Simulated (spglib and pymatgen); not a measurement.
```yaml
crystal:
  lattice:
    - [5.45935, 0.00000, 0.00000]
    - [-2.72968, 4.72794, 0.00000]
    - [0.00000, 0.00000, 8.87013]
  atoms:
    - { symbol: Er, position: [0.33333, 0.66667, 0.43199] }
    - { symbol: Er, position: [0.66667, 0.33333, 0.56801] }
    - { symbol: Er, position: [0.66667, 0.33333, 0.93199] }
    - { symbol: Er, position: [0.33333, 0.66667, 0.06801] }
    - { symbol: Mn, position: [0.16832, 0.33665, 0.75000] }
    - { symbol: Mn, position: [0.83168, 0.66335, 0.25000] }
    - { symbol: Mn, position: [0.83168, 0.16832, 0.25000] }
    - { symbol: Mn, position: [0.16832, 0.83168, 0.75000] }
    - { symbol: Mn, position: [0.66335, 0.83168, 0.75000] }
    - { symbol: Mn, position: [0.33665, 0.16832, 0.25000] }
    - { symbol: Mn, position: [0.00000, 0.00000, 0.00000] }
    - { symbol: Mn, position: [0.00000, 0.00000, 0.50000] }
```

Give the reciprocal lattice vectors (with 2π) and the volume of the Brillouin zone.

rows in 1/Å:
```
1.1509  0.6645  0.0000
0.0000  1.3289  0.0000
0.0000  0.0000  0.7084
```

Zone volume 1.083 Å⁻³.

How many irreducible k-points remain of a Γ-centred 5×5×3 mesh, with time reversal?

10 of 75.

Structure: Materials Project mp-11855, relaxed with DFT. Worked out with spglib and pymatgen to 0.01 Å.
